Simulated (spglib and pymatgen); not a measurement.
A powder of Sr3Hg2 is tetragonal.

Simulated powder pattern, Cu Kα1, λ = 1.54056 Å (kinematic, ideal powder, no thermal factors, no anomalous dispersion; the 18 strongest lines at most, above 1 %, up to 2θ = 90°):

```csv
2θ (°),I/Imax (%)
13.89,11
19.74,16
22.04,15
29.75,100
31.36,38
37.33,13
39.98,9.7
40.09,13
41.30,9.4
42.52,8.0
46.14,8.3
51.77,19
57.91,6.6
58.83,23
59.87,5.9
66.54,10
81.22,5.6
87.28,7.9
```

Q: Index the lines and give the lattice centring and cell parameters.

A: Centring P, a = 9.0121 Å, b = 9.0121 Å, c = 4.4942 Å, α = 90.00°, β = 90.00°, γ = 90.00°. Lines: 13.89° (110), 19.74° (001), 22.04° (210), 29.75° (211), 31.36° (310), 37.33° (311), 39.98° (400), 40.09° (002), 41.30° (321), 42.52° (330), 46.14° (411), 51.77° (312), 57.91° (402), 58.83° (521), 59.87° (332), 66.54° (213), 81.22° (730), 87.28° (523). The structure behind the pattern has space group P4/mbm (No. 127); the lines alone need not fix it.

The structure is the DFT-relaxed one (GGA, GGA+U or r2SCAN) of Materials Project entry mp-13427. By spglib and pymatgen, symprec 0.01 Å.
